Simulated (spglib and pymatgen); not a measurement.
Space group P-6 (No. 174); a = 8.962 Å, b = 8.962 Å, c = 3.561 Å, α = 90.00°, β = 90.00°, γ = 120.00°

```json
[
 {"atom": "Lu", "site": "1a", "symmetry": "-6..", "x": "0.0000", "y": "0.0000", "z": "0.0000"},
 {"atom": "Lu", "site": "1f", "symmetry": "-6..", "x": "0.6667", "y": "0.3333", "z": "0.5000"},
 {"atom": "Co", "site": "3j", "symmetry": "m..", "x": "0.3939", "y": "0.2919", "z": "0.0000"},
 {"atom": "Co", "site": "3j", "symmetry": "m..", "x": "0.1784", "y": "0.3930", "z": "0.0000"},
 {"atom": "Co", "site": "3k", "symmetry": "m..", "x": "0.2797", "y": "0.0496", "z": "0.5000"},
 {"atom": "Co", "site": "3k", "symmetry": "m..", "x": "0.0992", "y": "0.5651", "z": "0.5000"},
 {"atom": "P", "site": "3j", "symmetry": "m..", "x": "0.4482", "y": "0.0746", "z": "0.0000"},
 {"atom": "P", "site": "3k", "symmetry": "m..", "x": "0.2194", "y": "0.2619", "z": "0.5000"},
 {"atom": "P", "site": "1c", "symmetry": "-6..", "x": "0.3333", "y": "0.6667", "z": "0.0000"}
]
```

Q: Generate every atomic position in the conventional cell.

A: 21 atoms, in fractional coordinates:

```csv
atom,x,y,z
Lu,0.0000,0.0000,0.0000
Lu,0.6667,0.3333,0.5000
Co,0.3939,0.2919,0.0000
Co,0.7081,0.1020,0.0000
Co,0.8980,0.6061,0.0000
Co,0.1784,0.3930,0.0000
Co,0.2146,0.8216,0.0000
Co,0.6070,0.7854,0.0000
Co,0.2797,0.0496,0.5000
Co,0.7699,0.7203,0.5000
Co,0.9504,0.2301,0.5000
Co,0.0992,0.5651,0.5000
Co,0.4349,0.5341,0.5000
Co,0.4659,0.9008,0.5000
P,0.4482,0.0746,0.0000
P,0.6264,0.5518,0.0000
P,0.9254,0.3736,0.0000
P,0.0425,0.7806,0.5000
P,0.2194,0.2619,0.5000
P,0.7381,0.9575,0.5000
P,0.3333,0.6667,0.0000
```

The structure is the DFT-relaxed one (GGA, GGA+U or r2SCAN) of Materials Project entry mp-1191153. By spglib and pymatgen, symprec 0.01 Å.
